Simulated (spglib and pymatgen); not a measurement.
This cell was written in a non-standard basis with a shifted origin.

```cif
data_Co20P12Yb4
_chemical_formula_sum 'Co20 P12 Yb4'
_space_group_name_H-M_alt 'P 1'
_space_group_IT_number 1
_cell_length_a 15.53638
_cell_length_b 11.69131
_cell_length_c 3.60320
_cell_angle_alpha 90.000
_cell_angle_beta 90.000
_cell_angle_gamma 138.808
loop_
_space_group_symop_operation_xyz
  'x, y, z'
loop_
_atom_site_label
_atom_site_type_symbol
_atom_site_fract_x
_atom_site_fract_y
_atom_site_fract_z
_atom_site_occupancy
Co1 Co 0.81025 0.40222 0.20450 1
Co2 Co 0.64805 0.61442 0.70450 1
Co3 Co 0.12335 0.87942 0.70450 1
Co4 Co 0.99775 0.33392 0.20450 1
Co5 Co 0.14805 0.21742 0.20450 1
Co6 Co 0.49775 0.19732 0.70450 1
Co7 Co 0.56335 0.39952 0.20450 1
Co8 Co 0.43775 0.69382 0.70450 1
Co9 Co 0.06335 0.26292 0.70450 1
Co10 Co 0.25085 0.19462 0.70450 1
Co11 Co 0.24735 0.52472 0.20450 1
Co12 Co 0.93775 0.71742 0.20450 1
Co13 Co 0.41305 0.98242 0.20450 1
Co14 Co 0.74735 0.50572 0.70450 1
Co15 Co 0.81375 0.07212 0.70450 1
Co16 Co 0.75085 0.84282 0.20450 1
Co17 Co 0.91305 0.37942 0.70450 1
Co18 Co 0.62335 0.90302 0.20450 1
Co19 Co 0.31375 0.09112 0.20450 1
Co20 Co 0.31025 0.75402 0.70450 1
P1 P 0.26055 0.39822 0.70450 1
P2 P 0.94845 0.10452 0.20450 1
P3 P 0.63145 0.79002 0.70450 1
P4 P 0.61265 0.26872 0.20450 1
P5 P 0.42965 0.80682 0.20450 1
P6 P 0.13145 0.00862 0.20450 1
P7 P 0.80055 0.19862 0.20450 1
P8 P 0.30055 0.93822 0.70450 1
P9 P 0.11265 0.49232 0.70450 1
P10 P 0.44845 0.32812 0.70450 1
P11 P 0.76055 0.65862 0.20450 1
P12 P 0.92965 0.58822 0.70450 1
Yb1 Yb 0.44745 0.51162 0.20450 1
Yb2 Yb 0.11365 0.67782 0.20450 1
Yb3 Yb 0.61365 0.08522 0.70450 1
Yb4 Yb 0.94745 0.91902 0.70450 1
```

**Question.** Determine the space group and list the independent atoms.

**Answer.** Orthorhombic, point group mmm, Pearson symbol oP36; the primitive cell holds 36 atoms. Sites, in one of the equivalent choices of origin:

Space group Pnma (No. 62); a = 11.691 Å, b = 3.603 Å, c = 10.232 Å, α = 90.00°, β = 90.00°, γ = 90.00°

```
atom  site  symmetry       x       y       z
----  ----  --------  ------  ------  ------
Yb      4c       .m.  0.2037  0.2500  0.9169
Co      4c       .m.  0.0095  0.7500  0.2832
Co      4c       .m.  0.4882  0.2500  0.4072
Co      4c       .m.  0.1759  0.2500  0.2203
Co      4c       .m.  0.1985  0.2500  0.6175
Co      4c       .m.  0.4317  0.2500  0.0328
P       4c       .m.  0.1118  0.2500  0.4179
P       4c       .m.  0.3698  0.2500  0.2300
P       4c       .m.  0.1093  0.7500  0.1009
```

The structure is the DFT-relaxed one (GGA, GGA+U or r2SCAN) of Materials Project entry mp-1199692. By spglib and pymatgen, symprec 0.01 Å.
